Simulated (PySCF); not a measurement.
Gas-phase reaction: 2 InH₃ + C₃H₃ (propargyl) → 2 InCH₃ + CH₃

Method: PySCF energies plus ideal-gas RRHO corrections (1 bar). † marks an energy on the PBE0/def2-TZVP geometry and frequencies; other levels use their own. CCSD(T) freezes the core. Open shells (unrestricted): C₃H₃ (propargyl) (multiplicity 2), CH₃ (multiplicity 2); the rest are closed-shell singlets. In: scalar-relativistic def2 core potential, no spin-orbit coupling. InH₃, InCH₃: computed as isolated molecules; such fragments, hydroxides, amides, oligomers or adducts are transient or little studied in the gas. CCSD(T) isn't extrapolated to the basis-set limit. Warning, large T1 diagnostic: C₃H₃ (propargyl) (CCSD(T)/def2-SVP†). Warning, spin contamination: C₃H₃ (propargyl) (CCSD(T)/def2-SVP†).

CCSD(T)/def2-SVP† gives ΔH°(298 K) = -273 kJ.

Task: What do r2SCAN/def2-TZVP†, PBE/def2-TZVP†, PBE0/def2-TZVP give?

Result: r2SCAN/def2-TZVP†: -269 kJ; PBE/def2-TZVP†: -286 kJ; PBE0/def2-TZVP: -288 kJ. For scale, ΔH°(298 K) is -273 kJ at this level, -261 kJ at ωB97M-V/def2-TZVP†, and runs from -348 to -246 kJ over the 18 levels computed.
